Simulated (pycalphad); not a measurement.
Phase fractions of Al-9.6Sn (at.%)

All values are pycalphad results on the COST 507 light-alloy database (1999) (1 atm), not direct measurements. The database dates from 1999; later assessments differ in places, in temperatures and in the compounds included. Phase fractions are per mole of atoms.

| T (K) | liquid | fcc | bct (Sn) |
|---|---|---|---|
| 900 | 1.000 | - | - |
| 860 | 0.266 | 0.734 | - |
| 820 | ___ | ___ | - |
| 780 | 0.132 | 0.868 | - |
| 740 | 0.120 | 0.880 | - |
| 700 | 0.112 | 0.888 | - |
| 660 | 0.107 | 0.893 | - |
| 620 | 0.103 | 0.897 | - |
| 580 | ___ | ___ | - |
| 540 | 0.099 | 0.901 | - |
| 500 | - | 0.903 | 0.097 |
| 460 | - | 0.903 | 0.097 |
| 420 | - | 0.904 | 0.096 |
| 380 | - | 0.904 | 0.096 |

**Question.** Some entries are withheld; supply them.

**Answer.** 
- 820, liquid: 0.156
- 820, fcc: 0.844
- 580, liquid: 0.101
- 580, fcc: 0.899
